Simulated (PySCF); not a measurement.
Gas-phase reaction: 2 BH₂ + NH = H₂BNH₂ + BH

Energies from PySCF (xtb for GFN2), thermal terms from the rigid-rotor harmonic-oscillator model, ideal gas at 1 bar. S°(298 K) at PBE0/def2-TZVP differs from the NASA 1993 table for BH₂ (+14 J/mol/K); whether the harmonic model or the table's entry is off was not settled. † marks an energy on the PBE0/def2-TZVP geometry and frequencies; other levels use their own. 6-31G* has spherical d functions here. Open shells (unrestricted): BH₂ (multiplicity 2), NH (multiplicity 3); the rest are closed-shell singlets. GFN2 has no spin-polarisation term. B3LYP is the form with VWN-RPA correlation. H₂BNH₂: computed as isolated molecules; such fragments, hydroxides, amides, oligomers or adducts are transient or little studied in the gas. The harmonic model lacks anharmonicity and excited electronic states, which grow with temperature; levels with a mode under 35 cm⁻¹ are left out.

ΔH° and ΔS° at 298 K: B3LYP/6-31G* -593 kJ, -169 J/K; BLYP/def2-TZVP† -610 kJ, -169 J/K; GFN2-xTB -797 kJ, -169 J/K.

With the heat capacities included, give log10 K (1 bar) at 600, 1400, 1600, 1800, 2000 K from B3LYP/6-31G*, BLYP/def2-TZVP†, GFN2-xTB.


```json
[
 {"T (K)": "600", "B3LYP/6-31G*": "42.6", "BLYP/def2-TZVP†": "44.1", "GFN2-xTB": "60.4"},
 {"T (K)": "1400", "B3LYP/6-31G*": "13.0", "BLYP/def2-TZVP†": "13.6", "GFN2-xTB": "20.6"},
 {"T (K)": "1600", "B3LYP/6-31G*": "10.2", "BLYP/def2-TZVP†": "10.7", "GFN2-xTB": "16.9"},
 {"T (K)": "1800", "B3LYP/6-31G*": "8.1", "BLYP/def2-TZVP†": "8.5", "GFN2-xTB": "14.0"},
 {"T (K)": "2000", "B3LYP/6-31G*": "6.4", "BLYP/def2-TZVP†": "6.8", "GFN2-xTB": "11.7"}
]
```
